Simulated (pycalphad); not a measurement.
An equivalent pycalphad script:

```python
from pycalphad import Database, equilibrium, calculate, variables as v
import numpy as np
db = Database('COST507.tdb')
comps = ['SN', 'ZN', 'VA']
phases = ['BCT_A5', 'HCP_ZN', 'LIQUID']
eq = equilibrium(db, comps, phases, {v.X('ZN'): 0.1105, v.T: np.arange(900, 299, -20), v.P: 101325, v.N: 1}, output=['HM', 'SM'])
```

CALPHAD calculation (pycalphad, COST 507 light-alloy database (1999)), 1 atm. These are 1990s assessments: newer ones move some temperatures and phases. Phase fractions are per mole of atoms.

Results at three of the temperatures:

```
T = 820.00 K, P = 101325 Pa, N = 1 mol of atoms
G = -55820 J/mol, H = 22871 J/mol, S = 95.96 J/(mol K)  (SER reference)
chemical potentials (J/mol): Sn -55892, Zn -55238
phase             fraction      x(Sn)      x(Zn)
LIQUID              1.0000     0.8895     0.1105
```

```
T = 480.00 K, P = 101325 Pa, N = 1 mol of atoms
G = -25512 J/mol, H = 13332 J/mol, S = 80.93 J/(mol K)  (SER reference)
chemical potentials (J/mol): Sn -25936, Zn -22103
phase             fraction      x(Sn)      x(Zn)
LIQUID              1.0000     0.8895     0.1105
```

```
T = 400.00 K, P = 101325 Pa, N = 1 mol of atoms
G = -20490 J/mol, H = 2848 J/mol, S = 58.34 J/(mol K)  (SER reference)
chemical potentials (J/mol): Sn -20916, Zn -17055
phase             fraction      x(Sn)      x(Zn)
BCT_A5              0.8929     0.9962     0.0038
HCP_ZN              0.1071   8.61e-05     0.9999
```

Changes of the phase set, refined by bisection:

| T (K) | phases above | phases below |
|---|---|---|
| 477.1 | liquid | bct (Sn) + liquid |
| 471.7 | bct (Sn) + liquid | bct (Sn) + hcp (Zn) |

HCP_ZN is hcp (Zn); BCT_A5 is bct (Sn).
